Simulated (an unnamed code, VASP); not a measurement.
# GaN in two plane-wave programs

Wanted: the spread between two codes on one cell, functional and k mesh.

Method: plane waves, with VASP 6.6.1 beside it; band structure at HSE03 and band structure at r2SCAN-EpsX, in the unnamed code.

The database entry behind the starting cell differs from later determinations by our own check (thin film, about 0.3 % long), so it need not match the best structure at ambient conditions.

## 1. Set-up

Symmetry: P6_3mc, No. 186, hexagonal system. The conventional cell has a = 3.197 Å, b = 3.197 Å, c = 5.207 Å, α = 90.00°, β = 90.00°, γ = 120.00°. Ga has 4 N at 1.95 to 1.97 Å nearest. Nearest to N lie 4 Ga at 1.95 to 1.97 Å. Farther neighbours and most contacts between anions are not listed.

As a file:

```
Ga N
1.0
     3.19720    0.00000    0.00000
    -1.59860    2.76886    0.00000
     0.00000    0.00000    5.20700
Ga N
2 2
Direct
  0.66667 0.33333 0.59120
  0.33333 0.66667 0.09120
  0.66667 0.33333 0.96880
  0.33333 0.66667 0.46880
```

## 2. VASP: band structure, HSE03

Levels along a path test the potential and the projectors away from the mesh points.

Lines of VASP's logs that name or quote its potential files are left out.

Contents of INCAR:

```
SYSTEM = GaN
PREC = Accurate
ENCUT = 520
EDIFF = 1E-06
NELM = 100
ISMEAR = 0
SIGMA = 0.02
LREAL = .FALSE.
ALGO = Normal
LHFCALC = .TRUE.
AEXX = 0.25
GGA = PE
HFSCREEN = 0.3
LASPH = .TRUE.
NBANDS = 24
PRECFOCK = Fast
LORBIT = 11
LWAVE = .FALSE.
LCHARG = .FALSE.
KPAR = 8
```

Contents of POSCAR:

```
GaN
1.0
    3.1972000000      0.0000000000      0.0000000000
   -1.5986000000      2.7688564210      0.0000000000
    0.0000000000      0.0000000000      5.2070000000
Ga N
2 2
Direct
    0.6666666667      0.3333333333      0.5912000000
    0.3333333333      0.6666666667      0.0912000000
    0.6666666667      0.3333333333      0.9688000000
    0.3333333333      0.6666666667      0.4688000000
```

Contents of KPOINTS:

```
Automatic mesh
0
Gamma
5 5 3
0 0 0
```

Contents of KPOINTS_OPT:

```
Line mode
6
Line-mode
Reciprocal
  0.00000000   0.00000000   0.00000000 GAMMA
  0.50000000   0.00000000   0.00000000 M

  0.50000000   0.00000000   0.00000000 M
  0.33333333   0.33333333   0.00000000 K

  0.33333333   0.33333333   0.00000000 K
  0.00000000   0.00000000   0.00000000 GAMMA

  0.00000000   0.00000000   0.00000000 GAMMA
  0.00000000   0.00000000   0.50000000 A

  0.00000000   0.00000000   0.50000000 A
  0.50000000   0.00000000   0.50000000 L

  0.50000000   0.00000000   0.50000000 L
  0.33333333   0.33333333   0.50000000 H

  0.33333333   0.33333333   0.50000000 H
  0.00000000   0.00000000   0.50000000 A

  0.50000000   0.00000000   0.50000000 L
  0.50000000   0.00000000   0.00000000 M

  0.33333333   0.33333333   0.00000000 K
  0.33333333   0.33333333   0.50000000 H
```

Potentials, in the order of the species: Ga_d and N (PBE family, release 64).

Run with:

```sh
$ mpirun -np 8 vasp_std
```

Numbers of over 12 decimals in the logs are rounded to 6 here.

Output:

```text
[banner, memory and clock lines left out]
running    8 mpi-ranks, on    1 nodes
 distrk:  each k-point on    1 cores,    8 groups
 distr:  one band on    1 cores,    1 groups

 POSCAR found type information on POSCAR GaN
 POSCAR found :  2 types and       4 ions
|                                                                             |
|           W    W    AA    RRRRR   N    N  II  N    N   GGGG   !!!           |
|           W    W   A  A   R    R  NN   N  II  NN   N  G    G  !!!           |
|           W    W  A    A  R    R  N N  N  II  N N  N  G       !!!           |
|           W WW W  AAAAAA  RRRRR   N  N N  II  N  N N  G  GGG   !            |
|           WW  WW  A    A  R   R   N   NN  II  N   NN  G    G                |
|           W    W  A    A  R    R  N    N  II  N    N   GGGG   !!!           |
|                                                                             |
|     For optimal performance we recommend to set                             |
|       NCORE = 2 up to number-of-cores-per-socket                            |
|     NCORE specifies how many cores store one orbital (NPAR=cpu/NCORE).      |
|     This setting can greatly improve the performance of VASP for DFT.       |
|     The default, NCORE=1 might be grossly inefficient on modern             |
|     multi-core architectures or massively parallel machines. Do your        |
|     Unfortunately you need to use the default for GW and RPA                |
|     calculations (for HF NCORE is supported but not extensively tested      |
|     yet).                                                                   |
|                                                                             |

 LDA part: xc-table for (Slater+PW92), standard interpolation
 found WAVECAR, reading the header
 POSCAR, INCAR and KPOINTS ok, starting setup
 FFT: planning ... GRIDC
 FFT: planning ... GRID_SOFT
 FFT: planning ... GRID
 reading WAVECAR
 the WAVECAR file was read successfully
 initial charge from wavefunction
 entering main loop
       N       E                     dE             d eps       ncg     rms          rms(c)
DAV:   1    -0.287889663228E+02   -0.28789E+02   -0.11898E+00   688   0.305E+01    0.791E-01
DAV:   2    -0.287838076594E+02    0.51587E-02   -0.13804E-01   728   0.732E+00    0.569E-01
DAV:   3    -0.287804950231E+02    0.33126E-02   -0.16765E-02   720   0.252E+00    0.346E-01
DAV:   4    -0.287801643016E+02    0.33072E-03   -0.42113E-03   720   0.652E-01    0.159E-01
DAV:   5    -0.287799905366E+02    0.17376E-03   -0.20331E-04   592   0.139E-01    0.891E-02
DAV:   6    -0.287799230546E+02    0.67482E-04   -0.29475E-05   656   0.520E-02    0.503E-02
DAV:   7    -0.287798992986E+02    0.23756E-04   -0.79442E-06   544   0.261E-02    0.289E-02
DAV:   8    -0.287798909827E+02    0.83160E-05   -0.26087E-06   480   0.159E-02    0.170E-02
DAV:   9    -0.287798879879E+02    0.29947E-05   -0.13989E-06   352   0.106E-02    0.103E-02
DAV:  10    -0.287798868925E+02    0.10955E-05   -0.49013E-07   264   0.698E-03    0.619E-03
DAV:  11    -0.287798864566E+02    0.43583E-06   -0.25039E-07   264   0.476E-03
   1 F= -.28779886E+02 E0= -.28779886E+02  d E =-.453796E-31
 Start KPOINTS_OPT (optional k-point list driver)
k-point batch [1-10\54]
       N       E                     dE             ncg
DAV:   1     0.954139178399E+03   -0.91062E+04      512
DAV:   2    -0.202990661752E+04   -0.29840E+04      520
DAV:   3    -0.240730955543E+04   -0.37740E+03      528
DAV:   4    -0.242516824742E+04   -0.17859E+02      648
DAV:   5    -0.242558937041E+04   -0.42112E+00      640
DAV:   6    -0.242560660080E+04   -0.17230E-01      752
DAV:   7    -0.242560702303E+04   -0.42223E-03      616
DAV:   8    -0.242560702964E+04   -0.66120E-05      504
DAV:   9    -0.242560702992E+04   -0.27808E-06      416
[...]
k-point batch [51-54\54]
       N       E                     dE             ncg
DAV:   1     0.906069344067E+04   -0.56607E+04      192
DAV:   2     0.787314844787E+04   -0.11875E+04      208
DAV:   3     0.772017721004E+04   -0.15297E+03      216
DAV:   4     0.771320245052E+04   -0.69748E+01      240
DAV:   5     0.771303753728E+04   -0.16491E+00      232
DAV:   6     0.771303146775E+04   -0.60695E-02      296
DAV:   7     0.771303138500E+04   -0.82753E-04      216
DAV:   8     0.771303138425E+04   -0.75094E-06      176
```

OUTCAR, selected parts (step 2):

```text
ion  position               nearest neighbor table
   1  0.667  0.333  0.591-   4 1.95   4 1.95   4 1.95   3 1.97
   2  0.333  0.667  0.091-   3 1.95   3 1.95   3 1.95   4 1.97
   3  0.667  0.333  0.969-   2 1.95   2 1.95   2 1.95   1 1.97
   4  0.333  0.667  0.469-   1 1.95   1 1.95   1 1.95   2 1.97

  LATTYP: Found a hexagonal cell.
 ALAT       =     3.1972000000
 C/A-ratio  =     1.6286125360

 Subroutine GETGRP returns: Found 12 space group operations
 (whereof  6 operations were pure point group operations)

The static configuration has the point symmetry C_3v.
 The point group associated with its full space group is C_6v.

 Found     10 irreducible k-points:

   k-points           NKPTS =     10   k-points in BZ     NKDIM =     75   number of bands    NBANDS=     24

   dimension x,y,z NGX =    24 NGY =   24 NGZ =   40
   dimension x,y,z NGXF=    48 NGYF=   48 NGZF=   80

   ENCUT  =  520.0 eV  38.22 Ry    6.18 a.u.   5.94  5.94  9.68*2*pi/ulx,y,z

   NELECT =      36.0000    total number of electrons

 k-points in reciprocal lattice and weights: Automatic mesh
   0.00000000  0.00000000  0.00000000       0.013
   0.20000000 -0.00000000  0.00000000       0.080
   0.40000000  0.00000000  0.00000000       0.080
   0.20000000  0.20000000  0.00000000       0.080
   0.40000000  0.20000000  0.00000000       0.080
   0.00000000  0.00000000  0.33333333       0.027
   0.20000000 -0.00000000  0.33333333       0.160
   0.40000000  0.00000000  0.33333333       0.160
   0.20000000  0.20000000  0.33333333       0.160
   0.40000000  0.20000000  0.33333333       0.160

  exchange ACFDT corr.  =         0.00000000  see jH, gK, PRB 81, 115126

 average (electrostatic) potential at core
       1 -56.7508       2 -56.7508       3 -57.2569       4 -57.2569

 E-fermi :   4.6931

 k-point     1 :       0.0000    0.0000    0.0000
  band No.  band energies     occupation
    ...
     14       3.4397      2.00000
     15       3.4397      2.00000
     16       4.5188      2.00000
     17       4.5331      2.00000
     18       4.5331      2.00000
     19       7.4426      0.00000
     20       9.9145      0.00000
     21      15.1693      0.00000
     22      15.6857      0.00000
     23      15.6857      0.00000
    ...

 k-point     2 :       0.2000   -0.0000    0.0000
  band No.  band energies     occupation
    ...
     14       1.1378      2.00000
     15       2.2623      2.00000
     16       2.7202      2.00000
     17       4.0814      2.00000
     18       4.1717      2.00000
     19       9.3736      0.00000
     20      11.5229      0.00000
     21      13.5956      0.00000
     22      14.5200      0.00000
     23      16.1317      0.00000
    ...

 k-point     3 :       0.4000    0.0000    0.0000
  band No.  band energies     occupation
    ...
     14      -0.7294      2.00000
     15      -0.0776      2.00000
     16       1.7840      2.00000
     17       2.7290      2.00000
     18       3.5713      2.00000
     19      10.6372      0.00000
     20      11.3009      0.00000
     21      11.9137      0.00000
     22      14.4834      0.00000
     23      16.2672      0.00000
    ...

  energy-cutoff  :      520.00
  volume of cell :       46.10
      direct lattice vectors                 reciprocal lattice vectors
     3.197200000  0.000000000  0.000000000     0.312773677  0.180579967  0.000000000
    -1.598600000  2.768856421  0.000000000     0.000000000  0.361159933  0.000000000
     0.000000000  0.000000000  5.207000000     0.000000000  0.000000000  0.192049165

 POSITION                                       TOTAL-FORCE (eV/Angst)
 -----------------------------------------------------------------------------------
      1.59860      0.92295      3.07838        -0.000000     -0.000000      0.035448
     -0.00000      1.84590      0.47488        -0.000000      0.000000      0.035448
      1.59860      0.92295      5.04454         0.000000      0.000000     -0.035448
     -0.00000      1.84590      2.44104         0.000000     -0.000000     -0.035448
 -----------------------------------------------------------------------------------
    total drift:                               -0.000001     -0.000002      0.001598

  FREE ENERGIE OF THE ION-ELECTRON SYSTEM (eV)
  ---------------------------------------------------
  free  energy   TOTEN  =       -28.7798864566 eV

  energy  without entropy=      -28.7798864566  energy(sigma->0) =      -28.77988646

 total charge
# of ion       s       p       d       tot
------------------------------------------
    1        0.751   0.880  10.195  11.827
    2        0.751   0.880  10.195  11.827
    3        1.221   2.535   0.000   3.756
    4        1.221   2.535   0.000   3.756
--------------------------------------------------
tot          3.946   6.830  20.390  31.166

[... 3 further parts left out ...]
```

Spin-orbit coupling is off here; it would split degenerate levels.

(Continued in part 2 of 3.)

[Lines on the potential files, build, host, timing and source positions are cut from VASP's logs without a mark.]

[Logs are printed without paths, hosts, clocks, repeated set-up lines and the standing remarks that a program may print on its own settings, such as how far it seeks lower states.]

[Hosts, paths, dates, database ids (printed as entryN), source tags and the programs' standing remarks are cut or masked in the printed files.]
